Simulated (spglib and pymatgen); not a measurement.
# Sn$_{3}$BrF$_{5}$ in P2₁/c

Space group P2₁/c (No. 14); a = 4.259 Å, b = 12.654 Å, c = 13.385 Å, α = 90.00°, β = 108.33°, γ = 90.00°

```tsv
atom	site	symmetry	x	y	z
Sn	4e	1	0.0318	0.3759	0.1574
Sn	4e	1	0.4471	0.1577	0.3721
Sn	4e	1	0.5405	0.1024	0.1019
Br	4e	1	0.1352	0.6226	0.6226
F	4e	1	0.1419	0.1568	0.1580
F	4e	1	0.6271	0.4887	0.1217
F	4e	1	0.0806	0.6177	0.0126
F	4e	1	0.5924	0.2749	0.1037
F	4e	1	0.2609	0.6013	0.2255
```

### Question
Do the factor-group analysis of the Γ-point phonons.

### Answer
Point group 2/m, 36 atoms in the primitive cell, 108 modes. Γ = 27Ag + 27Bg + 27Au + 27Bu. Acoustic: Au + 2Bu. IR active: 26Au + 25Bu. Raman active: 27Ag + 27Bg. Silent: none. (Labels as in phonopy's character tables, standard setting.)

Coordinates from mp-23452 of the Materials Project (computed, not measured). By spglib and pymatgen, symprec 0.01 Å.
